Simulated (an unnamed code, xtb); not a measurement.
Process, species as SMILES: CCC[SiH2]CC + 3 C (CH4) + [SiH4] (SiH4) → 3 CC (C2H6) [ethane] + 2 C[SiH3] [methylsilane]
Each molecule is optimised on its own at B3LYP-D3(BJ)/def2-TZVP (unnamed code), one conformer each, not searched for the lowest.

Wanted: bond separation energy (electronic energy difference), in kJ/mol. Cores are frozen in the correlated levels unless marked. No spin-orbit coupling. Non-relativistic. Basis-set limits of correlation are two-point, X^-3; Hartree-Fock from the larger set. [CCSD(T)-MP2]/basis is that difference in the basis named.

```tsv
level	program	bond separation energy (kJ/mol)
GFN2-xTB	xtb	10.3
r2SCAN-D3(BJ)/def2-TZVPD	unnamed code + dftd3	6.5
```

Q: Estimate the value at RI-MP2/CBS(cc-pV(T+d)Z,cc-pV(Q+d)Z)+[CCSD(T)-MP2]/cc-pV(T+d)Z as computed with the unnamed code.

A: 8.3 kJ/mol
